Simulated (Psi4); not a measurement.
Computed with SAPT0/jun-cc-pVDZ, frozen core (Psi4).

Psi4 input:

```
molecule {
0 1
C -0.88106471 -0.46586339 -0.03312149
C 0.48219536 -0.86826158 -0.08551037
C 1.34387456 0.18689384 0.00219244
S 0.50116603 1.67711072 0.14920633
C -1.02312078 0.88593083 0.09327789
H -1.71568744 -1.14963339 -0.08689603
H 0.80597265 -1.89417543 -0.18389558
H 2.42102401 0.17077509 -0.01146815
H -1.93435968 1.45722331 0.15621496
--
0 1
O -1.75767162 0.90576082 3.28509335
C -0.77486311 0.30325857 3.36453461
S 0.55380709 -0.51127079 3.47193307
units angstrom
symmetry c1
no_reorient
no_com
}
set basis jun-cc-pvdz
set scf_type df
set freeze_core true
energy('sapt0')
```

Part of the output:

```
    SAPT Results
  --------------------------------------------------------------------------------------------------------
    Electrostatics                 -5.78712275 [mEh]      -3.63147435 [kcal/mol]     -15.19408868 [kJ/mol]
      Elst10,r                     -5.78712275 [mEh]      -3.63147435 [kcal/mol]     -15.19408868 [kJ/mol]

    Exchange                       11.55303492 [mEh]       7.24963886 [kcal/mol]      30.33248900 [kJ/mol]
      Exch10                       11.55303492 [mEh]       7.24963886 [kcal/mol]      30.33248900 [kJ/mol]
      Exch10(S^2)                  11.51595083 [mEh]       7.22636824 [kcal/mol]      30.23512473 [kJ/mol]

    Induction                      -1.05658667 [mEh]      -0.66301815 [kcal/mol]      -2.77406792 [kJ/mol]
      Ind20,r                      -5.95616987 [mEh]      -3.73755302 [kcal/mol]     -15.63792185 [kJ/mol]
      Exch-Ind20,r                  5.57819657 [mEh]       3.50037120 [kcal/mol]      14.64555308 [kJ/mol]
      delta HF,r (2)               -0.67861337 [mEh]      -0.42583632 [kcal/mol]      -1.78169915 [kJ/mol]

    Dispersion                     -7.87252159 [mEh]      -4.94008188 [kcal/mol]     -20.66930259 [kJ/mol]
      Disp20                       -9.20758753 [mEh]      -5.77784841 [kcal/mol]     -24.17451773 [kJ/mol]
      Exch-Disp20                   1.33506594 [mEh]       0.83776652 [kcal/mol]       3.50521514 [kJ/mol]
      Disp20 (SS)                  -4.60379377 [mEh]      -2.88892420 [kcal/mol]     -12.08725887 [kJ/mol]
      Disp20 (OS)                  -4.60379377 [mEh]      -2.88892420 [kcal/mol]     -12.08725887 [kJ/mol]
      Exch-Disp20 (SS)              0.75323879 [mEh]       0.47266448 [kcal/mol]       1.97762818 [kJ/mol]
      Exch-Disp20 (OS)              0.58182715 [mEh]       0.36510205 [kcal/mol]       1.52758696 [kJ/mol]

  Total HF                          4.70932550 [mEh]       2.95514637 [kcal/mol]      12.36433240 [kJ/mol]
  Total SAPT0                      -3.16319609 [mEh]      -1.98493551 [kcal/mol]      -8.30497019 [kJ/mol]
```
